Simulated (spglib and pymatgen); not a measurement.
Simulated powder pattern, Fe Kα, λ = 1.93735 Å (kinematic, ideal powder, no thermal factors, no anomalous dispersion; the 14 strongest lines at most, above 1 %, up to 2θ = 90°):

```json
[
 {"2θ (°)": "37.37", "I/Imax (%)": "12"},
 {"2θ (°)": "37.60", "I/Imax (%)": "13"},
 {"2θ (°)": "38.08", "I/Imax (%)": "14"},
 {"2θ (°)": "42.76", "I/Imax (%)": "100"},
 {"2θ (°)": "43.61", "I/Imax (%)": "25"},
 {"2θ (°)": "44.16", "I/Imax (%)": "65"},
 {"2θ (°)": "46.61", "I/Imax (%)": "24"},
 {"2θ (°)": "49.77", "I/Imax (%)": "19"},
 {"2θ (°)": "50.52", "I/Imax (%)": "19"},
 {"2θ (°)": "64.23", "I/Imax (%)": "11"},
 {"2θ (°)": "66.15", "I/Imax (%)": "12"},
 {"2θ (°)": "75.64", "I/Imax (%)": "15"},
 {"2θ (°)": "80.27", "I/Imax (%)": "10"},
 {"2θ (°)": "88.70", "I/Imax (%)": "18"}
]
```

Problem. Which structure gives this pattern?
(A) InAs, F-43m (No. 216), a = b = c = 6.1071 Å, α = β = γ = 90.00°
(B) InBi, F-43m (No. 216), a = b = c = 6.7671 Å, α = β = γ = 90.00°
(C) Ho3In5, Cmcm (No. 63), a = 9.7947 Å, b = 8.0135 Å, c = 10.3077 Å, α = β = γ = 90.00°
(D) HoIn3, Pm-3m (No. 221), a = b = c = 4.6023 Å, α = β = γ = 90.00°

Solution. C, Ho3In5, Cmcm (No. 63), a = 9.7947 Å, b = 8.0135 Å, c = 10.3077 Å, α = β = γ = 90.00°

Other candidates: InBi, DFT-relaxed, Materials Project mp-1001833; InAs, DFT-relaxed, Materials Project mp-20305; HoIn3, DFT-relaxed, Materials Project mp-21431.

Coordinates from mp-1188109 of the Materials Project (computed, not measured). Worked out with spglib and pymatgen to 0.01 Å.
